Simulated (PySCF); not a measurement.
Gas-phase reaction: GeCl4 + GeF4 = 2 GeF2 + 2 Cl2

Method: PySCF energies (xtb for GFN2) plus ideal-gas RRHO corrections (1 bar). † marks an energy on the PBE0/def2-TZVP geometry and frequencies; other levels use their own. CCSD(T) freezes the core. All species are closed-shell singlets. B3LYP is the form with VWN-RPA correlation. Ge: all electrons, no relativistic terms. CCSD(T) isn't extrapolated to the basis-set limit; its ΔH°(298 K) is 714.7 kJ in def2-SVP and 702.2 kJ in def2-TZVPP. The harmonic model lacks anharmonicity and excited electronic states, which grow with temperature; levels with a mode under 35 cm⁻¹ are left out.

```json
[
 {"level": "B3LYP/def2-TZVP†", "ΔE electronic, kJ": "580", "ΔH°(298 K), kJ": "569", "ΔS°(298 K), J/K": "335", "ΔG°(1600 K), kJ": "60"},
 {"level": "BLYP/def2-TZVP†", "ΔE electronic, kJ": "508", "ΔH°(298 K), kJ": "497", "ΔS°(298 K), J/K": "335", "ΔG°(1600 K), kJ": "-12"},
 {"level": "CCSD(T)/def2-SVP†", "ΔE electronic, kJ": "726", "ΔH°(298 K), kJ": "715", "ΔS°(298 K), J/K": "335", "ΔG°(1600 K), kJ": "206"},
 {"level": "GFN2-xTB", "ΔE electronic, kJ": "211", "ΔH°(298 K), kJ": "201", "ΔS°(298 K), J/K": "318", "ΔG°(1600 K), kJ": "-277"},
 {"level": "r2SCAN/def2-TZVP†", "ΔE electronic, kJ": "694", "ΔH°(298 K), kJ": "682", "ΔS°(298 K), J/K": "335", "ΔG°(1600 K), kJ": "174"}
]
```
ΔH° is lowest at GFN2-xTB and highest at CCSD(T)/def2-SVP†. No reference value is set beside these.
